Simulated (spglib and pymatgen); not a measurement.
## SiBr4: one structure

Space group P2₁/c (No. 14); a = 10.406 Å, b = 6.823 Å, c = 10.575 Å, α = 90.00°, β = 102.91°, γ = 90.00°

| atom | site | symmetry | x | y | z |
|---|---|---|---|---|---|
| Si | 4e | 1 | 0.2494 | 0.0755 | 0.1430 |
| Br | 4e | 1 | 0.0838 | 0.9268 | 0.2000 |
| Br | 4e | 1 | 0.7015 | 0.0789 | 0.0222 |
| Br | 4e | 1 | 0.4216 | 0.0736 | 0.3065 |
| Br | 4e | 1 | 0.1938 | 0.3796 | 0.0885 |

### Question
List the spots of the zero-order Laue zone for the beam along [211].

### Answer
one of each Friedel pair, out to 0.62 1/Å (kinematic intensities, thin crystal, no double diffraction; above 0.5 % of the strongest):

```json
[
 {"hkl": "0 1 -1", "g (1/Å)": "0.176", "d (Å)": "5.690", "I (%)": "8.2"},
 {"hkl": "1 -1 -1", "g (1/Å)": "0.191", "d (Å)": "5.246", "I (%)": "16"},
 {"hkl": "1 0 -2", "g (1/Å)": "0.197", "d (Å)": "5.075", "I (%)": "24"},
 {"hkl": "1 1 -3", "g (1/Å)": "0.321", "d (Å)": "3.115", "I (%)": "100"},
 {"hkl": "2 -1 -3", "g (1/Å)": "0.346", "d (Å)": "2.894", "I (%)": "2.9"},
 {"hkl": "0 2 -2", "g (1/Å)": "0.352", "d (Å)": "2.845", "I (%)": "2.6"},
 {"hkl": "2 0 -4", "g (1/Å)": "0.394", "d (Å)": "2.538", "I (%)": "0.8"},
 {"hkl": "1 -3 1", "g (1/Å)": "0.466", "d (Å)": "2.148", "I (%)": "0.6"},
 {"hkl": "1 2 -4", "g (1/Å)": "0.479", "d (Å)": "2.089", "I (%)": "1.5"},
 {"hkl": "2 -3 -1", "g (1/Å)": "0.483", "d (Å)": "2.071", "I (%)": "0.6"},
 {"hkl": "2 1 -5", "g (1/Å)": "0.503", "d (Å)": "1.988", "I (%)": "3.2"},
 {"hkl": "3 -2 -4", "g (1/Å)": "0.522", "d (Å)": "1.915", "I (%)": "3.0"},
 {"hkl": "3 -1 -5", "g (1/Å)": "0.529", "d (Å)": "1.889", "I (%)": "3.5"},
 {"hkl": "3 -3 -3", "g (1/Å)": "0.572", "d (Å)": "1.749", "I (%)": "0.9"},
 {"hkl": "3 0 -6", "g (1/Å)": "0.591", "d (Å)": "1.692", "I (%)": "27"},
 {"hkl": "2 -4 0", "g (1/Å)": "0.619", "d (Å)": "1.617", "I (%)": "3.9"}
]
```

The structure is the DFT-relaxed one (GGA, GGA+U or r2SCAN) of Materials Project entry mp-574086. Worked out with spglib and pymatgen to 0.01 Å.
